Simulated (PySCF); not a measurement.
Gas-phase reaction: 2 GeF3 + H2 + 3 Cl2 ⇌ 2 GeHCl3 + 6 F

Energies from PySCF (xtb for GFN2), thermal terms from the rigid-rotor harmonic-oscillator model, ideal gas at 1 bar. † marks an energy on the PBE0/def2-TZVP geometry and frequencies; other levels use their own. MP2 and CCSD(T) freeze the core. Open shells (unrestricted): GeF3 (multiplicity 2), F (multiplicity 2); the rest are closed-shell singlets. GFN2 has no spin-polarisation term. Spin-orbit splitting is ignored; it lowers the true energy and changes the entropy of F. Ge: all electrons, no relativistic terms. GeF3: computed as isolated molecules; such fragments, hydroxides, amides, oligomers or adducts are transient or little studied in the gas. MP2 isn't extrapolated to the basis-set limit. CCSD(T) isn't extrapolated to the basis-set limit.

GFN2-xTB gives ΔH°(298 K) = 1299 kJ.

What do CCSD(T)/def2-SVP†, MP2/def2-SVP†, M06-2X/def2-TZVP† give?

CCSD(T)/def2-SVP†: 989 kJ; MP2/def2-SVP†: 1103 kJ; M06-2X/def2-TZVP†: 1267 kJ. For scale, ΔH°(298 K) is 1299 kJ at this level, 1223 kJ at ωB97M-V/def2-TZVP†, and runs from 365 to 1701 kJ over the 20 levels computed († marks an energy on the PBE0/def2-TZVP geometry).
